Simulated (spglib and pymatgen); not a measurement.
PmCl$_{2}$ in P4₂/mnm

Space group P4₂/mnm (No. 136); a = b = 7.080 Å, c = 3.517 Å, α = β = γ = 90.00°

```
atom  site  symmetry       x       y       z
----  ----  --------  ------  ------  ------
Pm      2a      m.mm  0.0000  0.0000  0.0000
Cl      4f      m.2m  0.2791  0.2791  0.0000
```

Question: Describe the stacking of atomic layers parallel to (101) and the surface mesh of an ideal cut.

Answer: Surface mesh 7.080 Å × 7.905 Å, angle 90.0°, area 55.97 Å². The stacking repeats (up to a lateral shift) every 3.149 Å. Layers (atoms within 0.1 Å grouped), per mesh:

| layer | height (Å) | atoms | gap to next (Å) |
|---|---|---|---|
| 1 | 0.00 | Cl2 | 0.88 |
| 2 | 0.88 | Pm2 | 0.88 |
| 3 | 1.76 | Cl2 | 1.39 |

Coordinates from mp-863657 of the Materials Project (computed, not measured). Worked out with spglib and pymatgen to 0.01 Å.
